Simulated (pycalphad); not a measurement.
Source of the numbers: pycalphad with the COST 507 light-alloy database (1999); pressure 1 atm. The data set is of 1999 and partly superseded.

Q: How does the equilibrium phase assembly of Sn-2.021Al (wt.%) change on cooling from 377 °C to 27 °C?

A: 
```tsv
T (°C)	phases above	phases below
362.5	liquid	fcc + liquid
229.2	fcc + liquid	bct (Sn) + fcc
```
Changes were sought between steps of 10 K, so a narrower field can be missed.
